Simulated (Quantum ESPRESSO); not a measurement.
Quick settings and what they miss: a (001) slab of SnSe (cut from a parent of space group no. 225; 4 atoms in the cell)

Self-consistent single point.

```
CELL_PARAMETERS angstrom
      4.22377     0.00000     0.00000
      0.00000     4.22377     0.00000
      0.00000     0.00000    15.01050
ATOMIC_POSITIONS crystal
  Se 0.50000 0.50000 0.60028
  Se 0.00000 0.00000 0.39972
  Sn 0.00000 0.00000 0.60028
  Sn 0.50000 0.50000 0.39972
```

Computed with LDA (PZ), GBRV 1.5 ultrasoft (LDA) pseudopotentials (plane waves; Quantum ESPRESSO 7.5).

Base settings: ecutwfc = 40 Ry; ecutrho = 200 Ry; occupations = smearing; smearing = gaussian; degauss = 0.0099958 Ry; mixing_mode = local-TF; potentials = {Se: se_lda_v1.uspp.F.UPF, Sn: sn_lda_v1.4.uspp.F.UPF}; K_POINTS = automatic 9 9 1 0 0 0; conv_thr = 1e-10 Ry; mixing_beta = 0.3.

Tight run (finer mesh or higher cutoff; not a proven limit): ecutwfc: 40 Ry → 56 Ry; ecutrho: 200 Ry → 280 Ry; conv_thr: 1e-10 Ry → 7.3e-11 Ry; K_POINTS: automatic 9 9 1 0 0 0 → automatic 13 13 1 0 0 0. It gave top of the valence band (on the code's own zero) 0.66 eV; gap on the k-point mesh 0.54 eV; pressure averaged over the cell with its vacuum -2.06 GPa; largest force (vector length) 0.875 eV/Å.

Quick runs, as changes from the base:
- A: the base itself
- B: ecutwfc: 40 Ry → 28 Ry; ecutrho: 200 Ry → 140 Ry; K_POINTS: automatic 9 9 1 0 0 0 → automatic 4 4 1 0 0 0
- C: ecutwfc: 40 Ry → 32 Ry; ecutrho: 200 Ry → 160 Ry; pseudopotentials: {Se: se_lda_v1.uspp.F.UPF, Sn: sn_lda_v1.4.uspp.F.UPF} → {Se: se_pbesol_v1.uspp.F.UPF, Sn: sn_pbesol_v1.4.uspp.F.UPF}; K_POINTS: automatic 9 9 1 0 0 0 → automatic 2 2 1 0 0 0 [PBEsol]
- D: ecutwfc: 40 Ry → 24 Ry; ecutrho: 200 Ry → 120 Ry; smearing: gaussian → marzari-vanderbilt; degauss: 0.0099958 Ry → 0.036749 Ry; conv_thr: 1e-10 Ry → 7.3e-06 Ry; K_POINTS: automatic 9 9 1 0 0 0 → automatic 1 1 1 0 0 0
- E: ecutwfc: 40 Ry → 32 Ry; ecutrho: 200 Ry → 160 Ry; K_POINTS: automatic 9 9 1 0 0 0 → automatic 6 6 1 0 0 0
- F: ecutwfc: 40 Ry → 20 Ry; ecutrho: 200 Ry → 100 Ry; K_POINTS: automatic 9 9 1 0 0 0 → automatic 2 2 1 0 0 0

Energies are extrapolated to zero smearing width, which holds to low order in the width alone (under cold and Methfessel-Paxton smearing the free energy itself is taken).

Dashes: energy of C, another energy zero; gap of D, left out as unsure on this mesh or at this smearing; time of D, F, under 30 s.

Gaps are read on each run's own mesh, which may miss the band edges.

† marks runs with another functional, U, potentials or spin treatment: their distance from the tight run is not a convergence error alone.

The count of work is k-points × plane waves × bands × iterations; it is no time. Core times come from one kind of shared machine and are given to one figure; runs under 30 s give none.

The starting cell comes from a database of computed structures (which also holds hypothetical and non-ambient phases and stackings), without a prior relaxation at this level. The slab is cut from that crystal, and its faces are unrelaxed. Its lattice was rescaled in the plane by a random factor within 2.5 % of one. Spin polarisation is off, though cut faces can carry moments; a gap of a slab can lie between surface states.

```tsv
run	energy less tight (meV/atom)	largest miss in a force vector (eV/Å)	gap on the mesh less tight (eV)	count of work / tight	core time / tight (rough)
A	69.2	0.003	-0.079	0.38	0.4
B	395.2	0.106	0.478	0.076	0.2
C†	–	1.047	0.479	0.049	0.2
D	873.5	2.523	–	0.0063	–
E	140.6	0.009	0.486	0.15	0.2
F	1777.5	1.124	0.452	0.022	–
```

The base run finds a smaller gap than the tight one, whose mesh may miss a band edge.

Among the runs at the tight run's level, the energy misses run from 69.2 to 1777.5 meV/atom.
